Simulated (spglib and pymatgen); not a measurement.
Space group P2₁/c (No. 14); a = 6.720 Å, b = 4.885 Å, c = 11.337 Å, α = γ = 90.00°, β = 104.36°

```json
[
 {"atom": "Cu", "site": "2a", "symmetry": "-1", "x": "0.0000", "y": "0.0000", "z": "0.0000"},
 {"atom": "H", "site": "4e", "symmetry": "1", "x": "0.8216", "y": "0.4087", "z": "0.0736"},
 {"atom": "H", "site": "4e", "symmetry": "1", "x": "0.3405", "y": "0.7340", "z": "0.0404"},
 {"atom": "I", "site": "4e", "symmetry": "1", "x": "0.2604", "y": "0.3611", "z": "0.2681"},
 {"atom": "O", "site": "4e", "symmetry": "1", "x": "0.0709", "y": "0.1878", "z": "0.3363"},
 {"atom": "O", "site": "4e", "symmetry": "1", "x": "0.7755", "y": "0.2278", "z": "0.0333"},
 {"atom": "O", "site": "4e", "symmetry": "1", "x": "0.2092", "y": "0.2099", "z": "0.1149"},
 {"atom": "O", "site": "4e", "symmetry": "1", "x": "0.4833", "y": "0.1511", "z": "0.3411"}
]
```

Primitive lattice vectors (Å):
```
 6.7198   0.0000   0.0000
 0.0000   4.8855   0.0000
-2.8122   0.0000  10.9824
```

Q: Compute the reciprocal basis b1, b2, b3 (a_i·b_j = 2π δ_ij).

A: rows in 1/Å:
```
0.9350  0.0000  0.2394
0.0000  1.2861  0.0000
0.0000  0.0000  0.5721
```

Zone volume 0.6880 Å⁻³.

Q: Reduce the Γ-centred 7×9×4 Monkhorst–Pack mesh by symmetry and time reversal: how many points are left?

A: 75 of 252.

Coordinates from mp-756758 of the Materials Project (computed, not measured). By spglib and pymatgen, symprec 0.01 Å.
